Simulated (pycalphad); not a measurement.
CALPHAD calculation (pycalphad, COST 507 light-alloy database (1999)), 1 atm. These are 1990s assessments: newer ones move some temperatures and phases.

Molar enthalpy of Sn-67.7Zn (at.%) in equilibrium (SER reference):

```tsv
T (K)	H (kJ/mol)	phases
900	27.50	liquid
850	26.07	liquid
800	24.64	liquid
750	23.22	liquid
700	21.79	liquid
675	21.08	liquid
650	20.38	liquid
600	14.69	liquid + hcp (Zn)
550	11.40	hcp (Zn) + liquid
500	8.99	hcp (Zn) + liquid
450	4.09	hcp (Zn) + bct (Sn)
425	3.40	hcp (Zn) + bct (Sn)
400	2.71	hcp (Zn) + bct (Sn)
350	1.37	hcp (Zn) + bct (Sn)
300	0.05	hcp (Zn) + bct (Sn)
```

Cooling from 650 K to 450 K, across the freezing range, releases 16.3 kJ/mol, or 197 J/g. The slope is 28 J/(mol K) in the liquid and 28 J/(mol K) just below the solidus, where it includes any heat of precipitation. Liquidus 636 K, solidus 472 K. Changes were sought between steps of 25 K, so a narrower field can be missed.
